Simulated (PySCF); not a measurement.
Gas-phase reaction: SiOF2 = Si + 2 F + O

Computed with PySCF and rigid-rotor harmonic-oscillator thermochemistry at 1 bar. † marks an energy on the PBE0/def2-TZVP geometry and frequencies; other levels use their own. MP2 freezes the core. Open shells (unrestricted): Si (multiplicity 3), F (multiplicity 2), O (multiplicity 3); the rest are closed-shell singlets. Spin-orbit splitting is ignored; it lowers the true energy and changes the entropy of Si, F, O. SiOF2: computed as isolated molecules; such fragments, hydroxides, amides, oligomers or adducts are transient or little studied in the gas. MP2 isn't extrapolated to the basis-set limit.

MP2/def2-TZVPP† gives ΔH°(298 K) = 1817 kJ.

Problem. What do PBE0/def2-QZVP†, M06-2X/def2-TZVP†, PBE0/def2-TZVP give?

Solution. PBE0/def2-QZVP†: 1708 kJ; M06-2X/def2-TZVP†: 1756 kJ; PBE0/def2-TZVP: 1699 kJ. For scale, ΔH°(298 K) is 1817 kJ at this level, 1747 kJ at ωB97M-V/def2-TZVP†, and runs from 1091 to 2206 kJ over the 20 levels computed.
